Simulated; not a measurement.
Output of an unnamed-code run (abridged):

```
WARN dft: RAYON_NUM_THREADS=1 ignored (pool sized by the plan → 1); use --threads N
Pseudopotentials: kind: paw
Pseudopotential: Cs, paw, valence charge 9
Pseudopotential: I, paw, valence charge 17
Crystal: 2 atoms, lattice volume = 117.325 Å³
Basis set: ecut = 420 eV, 2277 PW (Γ)
Bands: 17, of which v1, the nominal top of the filled ones, is band 13 counted from 1 (12 counted from 0)
Symmetry: 48 space group operations
Space group: Fm-3m (ITA 225), of the structure as read, at distance tolerance 4.9e-5 Å
k-points: 16 of 216
PAW frozen core: Cs, regenerated for the run's functional, and the local potential with it
PAW frozen core: I, regenerated for the run's functional, and the local potential with it
Initial density: superposition of atomic densities (neutral atoms: chi_scale 0, normalization atom), corrected by the library's trained network
Initial wavefunctions: pseudopotential atomic-orbital guess
Eigensolver: davidson
Functional: x = slater, c = lda
SCF iter   1: F=—  HF=-12863.774351 eV  |F-HF|=—  |Δ(HF+E_count)|=         —  Δρ=3.29e-3  dr2=7.30e-3  ethr=1.77e-3  ⟨swp⟩=5.5  Hψ=1262  notcnv=0  defer=29
all-band conjugate gradients solve this SCF's bands
preconditioner: auto → none
SCF iter   2: F=—  HF=-12863.773059 eV  |F-HF|=—  |Δ(HF+E_count)|=   1.29e-3  Δρ=1.63e-3  dr2=1.53e-3  ethr=2.81e-5  ⟨swp⟩=3.2  Hψ=594  notcnv=0  defer=30
SCF iter   3: F=—  HF=-12863.772996 eV  |F-HF|=—  |Δ(HF+E_count)|=   6.28e-5  Δρ=1.48e-4  dr2=3.65e-5  ethr=5.88e-6  ⟨swp⟩=2.0  Hψ=302  notcnv=0  defer=30
SCF iter   4: F=—  HF=-12863.772990 eV  |F-HF|=—  |Δ(HF+E_count)|=   6.80e-6  Δρ=2.48e-5  dr2=1.29e-6  ethr=1.40e-7  ⟨swp⟩=2.4  Hψ=381  notcnv=0  defer=29
iter 5 did not close the SCF: its close was put off for the readings that it lacked (scf_convergence_deferred on its scf_iter line)
SCF iter   5: F=-12863.772989 eV  HF=-12863.772989 eV  |F-HF|=3.99e-8  |Δ(HF+E_count)|=   5.84e-7  Δρ=5.62e-6  dr2=5.88e-8  ethr=4.95e-9  ⟨swp⟩=2.0  Hψ=480  notcnv=0  defer=29
SCF iter   6: F=-12863.772989 eV  HF=-12863.772989 eV  |F-HF|=1.29e-9  |Δ(HF+E_count)|=   1.38e-8  Δρ=1.63e-6  dr2=4.07e-9  ethr=2.26e-10  ⟨swp⟩=8.6  Hψ=1673  notcnv=0
SCF 1 converged in 6 iterations: F = -12863.772989 eV  dr2 = 4.07e-9
SCF converged after 6 iterations
Free energy (F): -12863.772989 eV
Harris-Foulkes:  -12863.772989 eV  (|F-HF|=1.29e-9)
Internal energy: -12863.772989 eV  (E = F + TS)
E sigma→0 (E₀):  -12863.772989 eV
Fermi energy:    1.607494 eV
--- Per-component energies (eV) ---
  E_band       = -486.220909
  E_kinetic    = 332.095589
  E_local      = -2733.708516  (includes V_loc(G=0)·N_el)
  E_nonlocal   = -52.688743
  E_hartree    = 1333.685510
  E_xc         = -300.081840
  E_vxc        = -255.271169  (∫ρ·V_xc dr)
  E_paw        = -9563.493015  (= ΣΔE_a)
  E_vpaw       = -444.022585  (= ΣTr[D̂ρ^β])
  E_aug_tail   = 0.000069  (compensation charges beyond the density's cutoff)
  E_ewald      = -1880.633815
  E_core_change = 1.051771  (= ΣΔE_core)
  E_smearing   = -0.000000  (= −TS)
  E_closure    = 0.000000  (closes the sum)
  Σ components = -12863.772989   (vs F -12863.772989, Δ=0.00e0)
--- Forces (eV/Å), atoms counted from 1 ---
  atom   1  Cs    -0.00000000     0.00000000     0.00000000
  atom   2  I      0.00000000     0.00000000     0.00000000
  max |Σ_I F_I| component: 1.60e-28 eV/Å
--- Stress (GPa, compression-positive) ---
       -1.186362      -0.000000      -0.000000
        0.000000      -1.186362       0.000000
       -0.000000       0.000000      -1.186362
  P = ⅓ Tr σ = -1.1864 GPa (-11.864 kbar)
  The stress holds the Pulay correction. Without it, at fixed plane waves, as pw.x and ABINIT print it: P = -1.1968 GPa
--- Band table (eV; the first three rows and the last of 16) ---
  k-point 0: bands = ["-40.9202", "-40.9202", "-40.9185", "-40.9185", "-40.9185", "-18.3386", "-8.7013", "-5.0665", "-5.0665", "-5.0665", "1.6075", "1.6075", "1.6075", "5.1761", "7.0989", "7.0989", "7.0989"]
  k-point 1: bands = ["-40.9202", "-40.9202", "-40.9185", "-40.9185", "-40.9185", "-18.3365", "-8.7111", "-5.0676", "-5.0676", "-5.0575", "1.3460", "1.5126", "1.5126", "5.7293", "7.0457", "7.3586", "7.3586"]
  k-point 2: bands = ["-40.9203", "-40.9203", "-40.9185", "-40.9185", "-40.9185", "-18.3324", "-8.7304", "-5.0696", "-5.0696", "-5.0396", "0.9367", "1.3382", "1.3382", "6.7585", "7.3270", "8.0851", "8.0851"]
  k-point 15: bands = ["-40.9202", "-40.9202", "-40.9185", "-40.9185", "-40.9185", "-18.3279", "-8.6848", "-5.2205", "-5.1662", "-5.0725", "1.2396", "1.3320", "1.4327", "6.4312", "7.8307", "7.8845", "8.5171"]
```

The structure:

```
CELL_PARAMETERS angstrom
      0.00000     3.88556     3.88556
      3.88556     0.00000     3.88556
      3.88556     3.88556     0.00000
ATOMIC_POSITIONS crystal
  Cs 0.00000 0.00000 0.00000
  I  0.50000 0.50000 0.50000
```

Question: Reconstruct the input of this run.

Answer: Other spellings and defaults could give the same log, and not every line can be read from it. The input that was run (DFT, LDA (PW92), plane waves, default PAW files made with PBE):

Input for the unnamed code:
```yaml
# CsI
crystal:
  lattice:
    - [0.00000000, 3.88555500, 3.88555500]
    - [3.88555500, 0.00000000, 3.88555500]
    - [3.88555500, 3.88555500, 0.00000000]
  atoms:
    - { symbol: Cs, position_ang: [0.00000000, 0.00000000, 0.00000000] }
    - { symbol: I, position_ang: [3.88555500, 3.88555500, 3.88555500] }
basis:
  ecutwfc: 420.0
kpoints:
  mp_grid: { grid: [6, 6, 6] }
hamiltonian:
  xc: lda
  pseudopotentials: { kind: paw }
scf:
  occupations: { method: fixed }
output:
  forces: true
  eigenvalues: true
  stress: true
```

The starting cell comes from a database of computed structures (which also holds hypothetical and non-ambient phases and stackings), without a prior relaxation at this level. Its lattice was rescaled by up to half a per cent. Spin-orbit coupling is off. The unnamed code's pressure includes its estimate of the finite-basis (Pulay) stress.

The unnamed code is a first-principles code.
